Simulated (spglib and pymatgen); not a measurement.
Space group F-43m (No. 216); a = 7.066 Å, b = 7.066 Å, c = 7.066 Å, α = 90.00°, β = 90.00°, γ = 90.00°

| atom | site | symmetry | x | y | z |
|---|---|---|---|---|---|
| Yb | 4a | -43m | 0.0000 | 0.0000 | 0.0000 |
| Cu | 16e | .3m | 0.3751 | 0.3751 | 0.3751 |
| Au | 4d | -43m | 0.7500 | 0.7500 | 0.7500 |

Question: Decompose the zone-centre vibrations into irreducible representations and say which are IR or Raman active.

Answer: Point group -43m, 6 atoms in the primitive cell, 18 modes. Γ = A1 + E + T1 + 4T2. Acoustic: T2. IR active: 3T2. Raman active: A1 + E + 3T2. Silent: T1. (Labels as in phonopy's character tables, standard setting.)

Coordinates from mp-1077165 of the Materials Project (computed, not measured). Analysis: spglib and pymatgen, 0.01 Å.
